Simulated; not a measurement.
Species: H2Al, SMILES `[AlH2]` (charge 0, multiplicity 2).

Task: Give a relaxed geometry from B3LYP-D3(BJ)/def2-TZVP.

Result: the end point of this relaxation (outside a Z-matrix the atoms follow the SMILES, hydrogens last).
Z-matrix (Å, degrees):
```
Al
H 1 1.5991
H 1 1.5991 2 117.97
```
